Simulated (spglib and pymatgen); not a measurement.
```yaml
crystal:
  lattice:
    - [0.00000, 6.23042, 6.23042]
    - [6.23042, 0.00000, 6.23042]
    - [6.23042, 6.23042, 0.00000]
  atoms:
    - { symbol: Cs, position: [0.75000, 0.75000, 0.75000] }
    - { symbol: Cs, position: [0.25000, 0.25000, 0.25000] }
    - { symbol: In, position: [0.50000, 0.50000, 0.50000] }
    - { symbol: In, position: [0.00000, 0.00000, 0.00000] }
    - { symbol: I, position: [0.76023, 0.23977, 0.23977] }
    - { symbol: I, position: [0.23977, 0.76023, 0.76023] }
    - { symbol: I, position: [0.23977, 0.76023, 0.23977] }
    - { symbol: I, position: [0.76023, 0.23977, 0.76023] }
    - { symbol: I, position: [0.23977, 0.23977, 0.76023] }
    - { symbol: I, position: [0.76023, 0.76023, 0.23977] }
```

Problem. Give it as an XYZ file.

Solution. 
```xyz
10
Lattice="0.0000 6.2304 6.2304 6.2304 0.0000 6.2304 6.2304 6.2304 0.0000" Properties=species:S:1:pos:R:3 pbc="T T T"
Cs     9.3456     9.3456     9.3456
Cs     3.1152     3.1152     3.1152
In     6.2304     6.2304     6.2304
In     0.0000     0.0000     0.0000
I      2.9877     6.2304     6.2304
I      9.4731     6.2304     6.2304
I      6.2304     2.9877     6.2304
I      6.2304     9.4731     6.2304
I      6.2304     6.2304     2.9877
I      6.2304     6.2304     9.4731
```

Structure: Materials Project mp-1112643, relaxed with DFT. By spglib and pymatgen, symprec 0.01 Å.
